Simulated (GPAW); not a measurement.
**zinc-blende (ZnSe)₁₋ₓ(BeSe)ₓ at x = 0.75: the Se K absorption edge**

What does the Se K edge look like in zinc-blende (ZnSe)₁₋ₓ(BeSe)ₓ at x = 0.75?

Main program and level: GPAW 26.7.0; X-ray absorption from dipole matrix elements to empty bands, plane-wave PAW LDA.

## 1. Set-up

The cell holds 16 atoms: 6 Be, 8 Se and 2 Zn. Its edges and angles: a = 7.455 Å, b = 7.455 Å, c = 7.455 Å, α = 60.0°, β = 60.0°, γ = 60.0°. 16-atom zinc-blende cell, 6 of 8 Zn sites taken by Be at random, lattice constants typed for the ends and interpolated (Vegard).

## 2. Relaxation

Bond lengths around the absorber set the edge shape, so the atoms are relaxed before any spectrum.

relax.py reads:

```python
import numpy as np
from ase import Atoms
from ase.parallel import parprint, paropen
from gpaw import GPAW, PW, FermiDirac, Mixer, MixerDif, setup_paths
from ase.optimize import BFGS

atoms = Atoms('BeSeZnSeBeSeBeSeBeSeBeSeZnSeBeSe',
    cell=[[0, 5.27125, 5.27125],
     [5.27125, 0, 5.27125],
     [5.27125, 5.27125, 0]],
    scaled_positions=[[0.005137, 0.999733, 0.00126],
     [0.123336, 0.125561, 0.12846],
     [0.997809, 0.999458, 0.498858],
     [0.124575, 0.126842, 0.624625],
     [0.00115, 0.499267, 0.001479],
     [0.123299, 0.621446, 0.122383],
     [0.99981, 0.49564, 0.499459],
     [0.122286, 0.62441, 0.624094],
     [0.496971, 0.00241, 0.999316],
     [0.627254, 0.124079, 0.124295],
     [0.501246, 0.998537, 0.501097],
     [0.622001, 0.124937, 0.624279],
     [0.501355, 0.49646, 0.99937],
     [0.625004, 0.628029, 0.126425],
     [0.5024, 0.498003, 0.499513],
     [0.626365, 0.623814, 0.624568]],
    pbc=True)
atoms.calc = GPAW(legacy_gpaw=True, mode=PW(400, force_complex_dtype=True), xc='LDA', setups={},
    kpts={'size': (3, 3, 3), 'gamma': True}, occupations=FermiDirac(0.08),
    charge=0, mixer=Mixer(0.1, 5, 50), maxiter=150,
    convergence={'density': 0.0001, 'eigenstates': 1e-6}, txt='relax.txt')
steps = []
opt = BFGS(atoms, logfile='-')
opt.attach(lambda: steps.append([atoms.get_potential_energy(), float(np.linalg.norm(atoms.get_forces(), axis=1).max())]))
done = opt.run(fmax=0.05, steps=30)
out = dict(done=bool(done), steps=steps, frac=atoms.get_scaled_positions().tolist())
import json
with paropen('out.json', 'w') as f:
    json.dump(out, f)
```

Run with:

```sh
> OMP_NUM_THREADS=1 mpirun -n 4 gpaw python relax.py
```

Numbers of over 12 decimals in the logs are rounded to 6 here.

What it wrote:

```text
Input parameters:
  convergence: {density: 0.0001,
                eigenstates: 1e-06}
  kpts: {gamma: True,
         size: (3, 3, 3)}
  maxiter: 150
  mixer: {backend: pulay,
          beta: 0.1,
          method: separate,
          nmaxold: 5,
          weight: 50}
  mode: {ecut: 400.0,
         force_complex_dtype: True,
         name: pw}
  occupations: {fixmagmom: False,
                name: fermi-dirac,
[...]
14 Be   -0.00291    0.00254   -0.00350
 15 Se    0.00953    0.00281   -0.00673
Step     Time          Energy          fmax
BFGS:    0 04:09:07      -73.665836        1.946733
BFGS:    1 04:09:30      -73.921021        1.416824
BFGS:    2 04:09:56      -74.284364        0.181164
BFGS:    3 04:10:12      -74.289432        0.092909
BFGS:    4 04:10:24      -74.290202        0.078761
BFGS:    5 04:10:43      -74.291220        0.053628
BFGS:    6 04:10:53      -74.291684        0.028814
[key lines of the parts left out:]
Converged after 4 iterations.
Dipole moment: (-31.534895, -31.576210, -31.521318) |e|*Ang
Free energy:    -74.291684
Fermi level: 5.72958
```

Run time: 2.4 min. Hardware: 4 MPI ranks of Arm Neoverse V1, shared host; peak memory 0.29 GiB.

In 6 steps the energy fell by 626 meV (energies extrapolated to zero smearing) and the largest force to 0.029 eV/Å. Atom 2 (Se; the text counts from 1, the script from 0) is among those that moved most, by 0.12 Å.

## 3. The field without a hole

The ground state comes first: it tells whether the system has a gap, which decides how the excited electron is treated.

scf.py reads:

```python
import numpy as np
from ase import Atoms
from ase.parallel import parprint, paropen
from gpaw import GPAW, PW, FermiDirac, Mixer, MixerDif, setup_paths
from gpaw.test import gen
setup_paths.insert(0, '.')
gen('Se', name='nch1s', xcname='LDA', corehole=(1, 0, 0), write_xml=True)
from gpaw.mpi import world
world.barrier()

atoms = Atoms('BeSeZnSeBeSeBeSeBeSeBeSeZnSeBeSe',
    cell=[[0, 5.27125, 5.27125],
     [5.27125, 0, 5.27125],
     [5.27125, 5.27125, 0]],
    scaled_positions=[[0.0022448, 0.9988762, 0.0002408],
     [0.1302413, 0.1310022, 0.1091273],
     [0.9983079, 0.998581, 0.5017692],
     [0.1311533, 0.1289637, 0.6310118],
     [0.9991264, 0.5004157, 0.9990358],
     [0.1086219, 0.6297056, 0.1298199],
     [0.0001302, 0.4981912, 0.4988142],
     [0.130185, 0.6065079, 0.6300184],
     [0.4993393, 0.0009435, 0.0000852],
     [0.6326784, 0.1064069, 0.1305511],
     [0.500238, 0.998868, 0.4995682],
     [0.6063419, 0.1307572, 0.6309699],
     [0.501102, 0.4983392, 0.0004081],
     [0.6300349, 0.6315767, 0.130541],
     [0.4994319, 0.5000045, 0.4997235],
     [0.6308851, 0.6294955, 0.6078518]],
    pbc=True)
atoms.calc = calc = GPAW(legacy_gpaw=True, mode=PW(400, force_complex_dtype=True), xc='LDA', setups={1: 'nch1s'},
    kpts={'size': (4, 4, 4), 'gamma': True}, occupations=FermiDirac(0.05),
    charge=0, mixer=Mixer(0.1, 5, 50), maxiter=150,
    convergence={'density': 0.0001, 'eigenstates': 1e-6}, txt='scf.txt')
energy = atoms.get_potential_energy() + calc.get_reference_energy()
ef = calc.get_fermi_level()
out = dict(energy=energy, fermi=ef, forces=atoms.get_forces().tolist())
parprint(f'all-electron energy {energy:.4f} eV, Fermi level {ef:.4f} eV')
ev = np.array([[calc.get_eigenvalues(k, s) for k in range(len(calc.get_ibz_k_points()))] for s in range(calc.get_number_of_spins())])
out['homo'], out['lumo'], out['counts'] = ev[ev < ef].max(), ev[ev > ef].min(), sorted(set((ev < ef).sum((0, 2)).tolist()))
out['filled'] = (ev[:, 0] < ef).sum(1).tolist()
import json
with paropen('out.json', 'w') as f:
    json.dump(out, f)
```

Run with:

```sh
> OMP_NUM_THREADS=1 mpirun -n 4 gpaw python scf.py
```

What it wrote:

```text
Input parameters:
  convergence: {density: 0.0001,
                eigenstates: 1e-06}
  kpts: {gamma: True,
         size: (4, 4, 4)}
  maxiter: 150
  mixer: {backend: pulay,
          beta: 0.1,
          method: separate,
          nmaxold: 5,
          weight: 50}
  mode: {ecut: 400.0,
         force_complex_dtype: True,
         name: pw}
  occupations: {fixmagmom: False,
                name: fermi-dirac,
                width: 0.05}
  setups: {1: nch1s}

Initialize ...

[... PAW data sets ...]

Reference energy: -628072.323202  # eV

Spin-paired calculation

[... convergence settings ...]
Symmetries present (total): 1
  [... symmetry matrices ...]

64 k-points: 4 x 4 x 4 Monkhorst-Pack grid + [1/8,1/8,1/8]
36 k-points in the irreducible part of the Brillouin zone
       k-points in crystal coordinates                weights
   0:     0.00000000    0.00000000    0.00000000          1/64
   1:     0.00000000    0.00000000    0.25000000          2/64
   2:     0.00000000    0.00000000    0.50000000          1/64
   3:     0.00000000    0.25000000   -0.25000000          2/64
   4:     0.00000000    0.25000000    0.00000000          2/64
   5:     0.00000000    0.25000000    0.25000000          2/64
   6:     0.00000000    0.25000000    0.50000000          2/64
   7:     0.00000000    0.50000000    0.00000000          1/64
   8:     0.00000000    0.50000000    0.25000000          2/64
   9:     0.00000000    0.50000000    0.50000000          1/64
          ...
  35:     0.50000000    0.50000000    0.50000000          1/64

Wave functions: Plane wave expansion
  Cutoff energy: 400.000 eV
  Number of coefficients (min, max): 5209, 5360
  Pulay-stress correction: 0.000000 eV/Ang^3 (de/decut=0.000000)
  Using FFTW library
  Wavefunction extrapolation:
    Improved wavefunction reuse through dual PAW basis

Occupation numbers: Fermi-Dirac:
  width: 0.0500  # eV

Eigensolver
   Davidson(niter=2)

Densities:
  Coarse grid: 35*35*35 grid
  Fine grid: 70*70*70 grid
  Total Charge: 0.000000

Density mixing:
  Method: separate
  Backend: pulay
  Linear mixing parameter: 0.1
  old densities: 5
  Width of damping distribution: 1.1
  Damping of long wavelength oscillations: 50

[... Hamiltonian set-up ...]
Number of atoms: 16
Number of atomic orbitals: 74
Number of bands in calculation: 55
Number of valence electrons: 84
Bands to converge: occupied

... initialized

Initializing position-dependent things.

Density initialized from atomic densities
Creating initial wave functions:
  55 bands from LCAO basis set

                               Zn

                                 Be

                              Be
                           Se
                   Se
                       Be
                     Se
               Zn
             Se          Se
                  SeBe
         Be           Be
                   Se

           Se

Atomic positions and initial magnetic moments

Positions:
   0 Be     5.266595    0.013102    5.277159    ( 0.0000,  0.0000,  0.0000)
   1 Se     1.265783    1.261772    1.377080    ( 0.0000,  0.0000,  0.0000)
   2 Zn     7.908721    7.907281   10.526101    ( 0.0000,  0.0000,  0.0000)
   3 Se     4.006021    4.017563    1.371142    ( 0.0000,  0.0000,  0.0000)
   4 Be     7.903984   10.532812    7.904461    ( 0.0000,  0.0000,  0.0000)
   5 Se     4.003649    1.256886    3.891909    ( 0.0000,  0.0000,  0.0000)
   6 Be     5.255465    2.630061    2.626777    ( 0.0000,  0.0000,  0.0000)
[...]
13 Se     4.017313    4.009186    6.650270    ( 0.0000,  0.0000,  0.0000)
  14 Be     5.269816    5.266798    5.268279    ( 0.0000,  0.0000,  0.0000)
  15 Se     6.522367    6.529692    6.643781    ( 0.0000,  0.0000,  0.0000)

Unit cell:
           periodic     x           y           z      points  spacing
  1. axis:    yes    0.000000    5.271250    5.271250    35     0.1739
  2. axis:    yes    5.271250    0.000000    5.271250    35     0.1739
  3. axis:    yes    5.271250    5.271250    0.000000    35     0.1739

  Lengths:   7.454673   7.454673   7.454673
  Angles:   60.000000  60.000000  60.000000

Effective grid spacing dv^(1/3) = 0.1898

iter:   1   -75.478755
iter:   2   -75.298151   -0.94  -1.10
iter:   3   -74.494775   -1.40  -1.14
iter:   4   -74.465470   -1.71  -1.37
iter:   5   -74.357713   -1.96  -1.63
iter:   6   -74.341893   -3.56  -2.16
iter:   7   -74.339247c  -2.54  -2.23
iter:   8   -74.329865c  -4.09  -2.65
iter:   9   -74.328855c  -4.61  -2.87
iter:  10   -74.327633c  -4.05  -2.96
iter:  11   -74.327756c  -4.70  -3.42
iter:  12   -74.327666c  -5.95  -3.70
iter:  13   -74.327637c  -6.26c -3.84
iter:  14   -74.327665c  -6.59c -3.90
iter:  15   -74.327611c  -5.64  -3.78
iter:  16   -74.327610c  -6.49c -4.05c

Converged after 16 iterations.

Dipole moment: (-31.545636, -31.587407, -31.532240) |e|*Ang

Energy contributions relative to reference atoms: (reference = -628072.323202)

Kinetic:       +105.758918
Potential:      -94.658748
External:        +0.000000
XC:             -84.722239
Entropy (-ST):   -0.000000
Local:           -0.705540
SIC:             +0.000000
--------------------------
Free energy:    -74.327610
Extrapolated:   -74.327610

Showing only first 2 kpts
 Kpt  Band  Eigenvalues  Occupancy
  0    40      4.44589    2.00000
  0    41      4.44720    2.00000
  0    42      6.99722    0.00000
  0    43      6.99841    0.00000

  1    40      4.27546    2.00000
  1    41      4.27674    2.00000
  1    42      7.43096    0.00000
  1    43      7.49430    0.00000

Fermi level: 5.55618

Gap: 2.550 eV
Transition (v -> c):
  (s=0, k=0, n=41, [0.00, 0.00, 0.00]) -> (s=0, k=0, n=42, [0.00, 0.00, 0.00])
No difference between direct/indirect transitions

Forces in eV/Ang:
  0 Be    0.00202   -0.02093   -0.01860
  1 Se   -0.01759   -0.00622   -0.01136
  2 Zn   -0.00572    0.00072    0.01950
  3 Se   -0.00645   -0.01848   -0.00239
  4 Be    0.00313    0.02205    0.00128
  5 Se   -0.00388    0.01118    0.00511
  6 Be    0.02015    0.01334    0.00730
[...]
13 Se   -0.02458   -0.00481   -0.01618
 14 Be   -0.00300    0.00181   -0.00351
 15 Se    0.00680    0.00248   -0.00607
Scalar-relativistic atomic LDA calculation for Se (Selenium, Z=34)
Core hole in 1s state (1s occupation: 2.0)
600 radial gridpoints.
|------------------------------------------------|
|------------------------------------------------|
[... the atom generator's iteration count ...]

Energy contributions:
-------------------------
Kinetic:    +2473.673807
XC:           -84.568572
Potential:  -4815.191637
-------------------------
Total:      -2426.086403

state      eigenvalue         ekin         rmax
-----------------------------------------------
1s^2.0 :  -458.454063   585.610500        0.029
2s^2.0 :   -58.944272   113.958427        0.165
2p^6.0 :   -51.926385   111.024402        0.132
3s^2.0 :    -7.811225    26.858720        0.503
3p^6.0 :    -5.612216    24.321149        0.500
3d^10.0:    -1.962010    19.216000        0.451
4s^2.0 :    -0.642093     3.714776        1.502
4p^4.0 :    -0.244602     2.288913        1.798
-----------------------------------------------
(units: Bohr and Hartree)

Generating PAW setup
Kinetic energy of the core from tauc = 2487.595922
Cutoffs:
rc(s)=1.600
rc(p)=1.900
rc(d)=1.600
rc(vbar)=1.440
rc(comp)=1.600
rc(nct)=1.900

Kinetic energy of the core states: 2457.088603
Charge: 0.0
Core electrons: 28.0
Valence electrons: 6.0
Pseudo-core charge: 1.089569
Shape function alpha=3.906
Pseudo-electron charge 7.390631
state    eigenvalue         norm
--------------------------------
4s(2) :    -0.642093     1.095786
*s    :     0.357907
4p(4) :    -0.244602     1.027373
*p    :     0.755398
*d    :     0.000000
--------------------------------

Diagonalizing with gridspacing h=0.050

state   all-electron     PAW
-------------------------------
4s:      -0.642093    -0.642657
4p:      -0.244602    -0.244988
*d:                    0.040490
*f:                    0.073581
-------------------------------
all-electron energy -628146.6508 eV, Fermi level 5.5562 eV
```

It took 89 s on 4 MPI ranks; peak memory 0.34 GiB.

The mesh shows a gap of 2.55 eV. The excited electron is kept all the same, so that all members of the series, with or without a gap, are treated alike.

## 4. Reference energy of the cell

The photon energy needs a difference of total energies, so the cell and mesh of the coming hole run are first run without a hole.

Edit scf.py of step 3 so:

```diff
@@ -32,3 +32,3 @@
 atoms.calc = calc = GPAW(legacy_gpaw=True, mode=PW(400, force_complex_dtype=True), xc='LDA', setups={1: 'nch1s'},
-    kpts={'size': (4, 4, 4), 'gamma': True}, occupations=FermiDirac(0.05),
+    kpts={'size': (3, 3, 3), 'gamma': True}, occupations=FermiDirac(0.02),
     charge=0, mixer=Mixer(0.1, 5, 50), maxiter=150,
```

What it wrote:

```text
Input parameters:
  convergence: {density: 0.0001,
                eigenstates: 1e-06}
  kpts: {gamma: True,
         size: (3, 3, 3)}
  maxiter: 150
  mixer: {backend: pulay,
          beta: 0.1,
          method: separate,
          nmaxold: 5,
          weight: 50}
  mode: {ecut: 400.0,
         force_complex_dtype: True,
         name: pw}
  occupations: {fixmagmom: False,
                name: fermi-dirac,
[...]
4s(2) :    -0.642093     1.095786
*s    :     0.357907
4p(4) :    -0.244602     1.027373
*p    :     0.755398
*d    :     0.000000
--------------------------------

Diagonalizing with gridspacing h=0.050

state   all-electron     PAW
-------------------------------
4s:      -0.642093    -0.642657
4p:      -0.244602    -0.244988
*d:                    0.040490
*f:                    0.073581
-------------------------------
all-electron energy -628146.6149 eV, Fermi level 5.5562 eV
[key lines of the parts left out:]
Converged after 16 iterations.
Dipole moment: (-31.534889, -31.576578, -31.521461) |e|*Ang
Free energy:    -74.291667
Fermi level: 5.55618
```

Elapsed: 42 s, on 4 MPI ranks; peak memory 0.3 GiB.

Reference energy: -628146.615 eV with the cores included.

(Part 1 of 2 ends here.)

[Banner, clock and machine lines of the logs are left out without a mark of their own.]

[Logs are printed without paths, hosts, clocks, repeated set-up lines and the standing remarks that a program may print on its own settings, such as how far it seeks lower states.]

[Hosts, paths, dates, database ids (printed as entryN), source tags and the programs' standing remarks are cut or masked in the printed files.]

[Lists of maxima count a maximum above −3 eV only where it reaches 4 % of the highest in the window and stands out from its surroundings by 2 % of it (1.5 % where it reaches 55 %); shoulders and weaker maxima are passed over, and of the rest the first, up to two pre-edge ones and the few strongest are named.]
